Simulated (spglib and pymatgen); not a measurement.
The cell below is in an arbitrary setting: basis, origin, orientation and order of atoms are not standard.

```yaml
crystal:
  lattice:
    - [0.93816, -7.06236, 6.99855]
    - [-2.85768, 7.19351, -0.50814]
    - [-3.68752, 2.86706, -8.81399]
  atoms:
    - { symbol: Ca, position: [0.75111, 0.90088, 0.45164] }
    - { symbol: Ca, position: [0.05751, 0.70728, 0.35484] }
    - { symbol: Fe, position: [0.97071, 0.12048, 0.06144] }
    - { symbol: Fe, position: [0.83791, 0.48768, 0.74504] }
    - { symbol: O, position: [0.37551, 0.12138, 0.34659] }
    - { symbol: O, position: [0.23861, 0.81358, 0.11809] }
    - { symbol: O, position: [0.56771, 0.12138, 0.77719] }
    - { symbol: O, position: [0.24091, 0.48678, 0.02929] }
    - { symbol: O, position: [0.57001, 0.79458, 0.68839] }
    - { symbol: O, position: [0.43611, 0.33728, 0.76774] }
    - { symbol: O, position: [0.71961, 0.79458, 0.10859] }
    - { symbol: O, position: [0.43311, 0.48678, 0.45989] }
    - { symbol: O, position: [0.93891, 0.33728, 0.57194] }
    - { symbol: O, position: [0.86971, 0.27088, 0.23454] }
    - { symbol: O, position: [0.37251, 0.27088, 0.03874] }
    - { symbol: O, position: [0.08901, 0.81358, 0.69789] }
    - { symbol: Si, position: [0.35191, 0.48858, 0.54649] }
    - { symbol: Si, position: [0.48291, 0.11958, 0.86199] }
    - { symbol: Si, position: [0.32571, 0.48858, 0.94449] }
    - { symbol: Si, position: [0.45671, 0.11958, 0.25999] }
```

Problem. Determine the space group and list the independent atoms.

Solution. Monoclinic, point group 2/m, Pearson symbol mS40; the primitive cell holds 20 atoms. Sites, in one of the equivalent choices of origin:

Space group C2/c (No. 15); a = 9.975 Å, b = 9.154 Å, c = 5.334 Å, α = γ = 90.00°, β = 105.38°

```csv
atom,site,symmetry,x,y,z
Ca,4e,2,0.0000,0.7016,0.2500
Fe,4e,2,0.0000,0.0918,0.2500
Si,8f,1,0.2121,0.4078,0.2631
O,8f,1,0.1192,0.0914,0.6539
O,8f,1,0.1353,0.2548,0.1752
O,8f,1,0.3493,0.0166,0.5014
```

Structure: Materials Project mp-18890, relaxed with DFT. Analysis: spglib and pymatgen, 0.01 Å.
